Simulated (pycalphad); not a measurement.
# Effect of Zn content in Sn-Zn

Source of the numbers: pycalphad with the COST 507 light-alloy database (1999); pressure 1 atm. These are 1990s assessments: newer ones move some temperatures and phases. Amounts are mole fractions of atoms.

| alloy | liquidus (K) | first solid | solidus (K) | phases at 380 K |
|---|---|---|---|---|
| Sn-0.1765Zn (wt.%) | 504 | BCT_A5 | 487 | BCT_A5 1.00 |
| Sn-0.2594Zn (wt.%) | 504 | BCT_A5 | 478 | BCT_A5 1.00, HCP_ZN under 0.01 |
| Sn-0.348Zn (wt.%) | 503 | BCT_A5 | 472 | BCT_A5 1.00, HCP_ZN under 0.01 |
| Sn-0.6979Zn (wt.%) | 502 | BCT_A5 | 472 | BCT_A5 0.99, HCP_ZN 0.01 |
| Sn-1.404Zn (wt.%) | 498 | BCT_A5 | 472 | BCT_A5 0.98, HCP_ZN 0.02 |

HCP_ZN is hcp (Zn); BCT_A5 is bct (Sn).
